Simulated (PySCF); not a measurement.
Gas-phase reaction: 5 C4H6 (butadiene) = 6 C3H4 (allene) + 2 CH3

Computed with PySCF and rigid-rotor harmonic-oscillator thermochemistry at 1 bar. 'Table' is the NASA 1993 thermochemical table (part measured, part estimated). † marks an energy on the PBE0/def2-TZVP geometry and frequencies; other levels use their own. MP2 freezes the core. 6-31G* has spherical d functions here. Open shells (unrestricted): CH3 (multiplicity 2); the rest are closed-shell singlets. MP2 isn't extrapolated to the basis-set limit; its ΔH°(298 K) is 928.5 kJ in def2-SVP and 904.1 kJ in def2-TZVPP. The harmonic model lacks anharmonicity and excited electronic states, which grow with temperature; levels with a mode under 35 cm⁻¹ are left out. Internal rotation in C4H6 (butadiene) is treated as a harmonic vibration of one conformer, which makes the entropy rough.

ΔH° and ΔS° at 298 K: table 889 kJ, 456 J/K; HF/6-31G* 743 kJ, 465 J/K; M06-2X/def2-TZVP† 828 kJ, 461 J/K; MP2/def2-SVP† 929 kJ, 461 J/K.

Question: With the heat capacities included, give log10 K at 800, 1200, 1400, 1600, 2500 K for each.

Answer: 
```
T (K)  table  HF/6-31G*  M06-2X/def2-TZVP†  MP2/def2-SVP†
-----  -----  ---------  -----------------  -------------
800    -34.3      -23.6              -29.4          -36.0
1200   -15.4       -7.3              -11.3          -15.7
1400   -10.0       -2.7               -6.2          -10.0
1600    -6.1        0.7               -2.5           -5.8
2500     3.4        9.1                6.8            4.7
```
Ten kJ in ΔG° is worth 0.65 decades in K at 800 K and 0.21 at 2500 K. Holding ΔH° and ΔS° at their 298 K values would give 5.2 (table), 8.7 (HF/6-31G*), 6.8 (M06-2X/def2-TZVP†) at 2500 K.
